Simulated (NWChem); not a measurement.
```csv
,SMILES,formula,geometry optimised at
A,[Si@]1(C[SiH2]O1)(O)F,CH5FO2Si2,PBE0/def2-SVP
B,C#CC(C)(F)F,C4H4F2,PBE-D3(BJ)/def2-SVP
C,C=C[SiH2]NC,C3H9NSi,B3LYP/6-31G* (spherical d)
D,[S]=[Cd],CdS,PBE0/def2-SVP
```

**Question.** Rank by lowest singlet excitation energy, lowest first, as NWChem gives it at PBE0/def2-SVP, TDA; def2 core potentials past Kr. Flexible species stand in one conformer each, which need not be the lowest.

**Answer.** D (0.71 eV), C (5.23 eV), B (6.43 eV), A (7.71 eV)
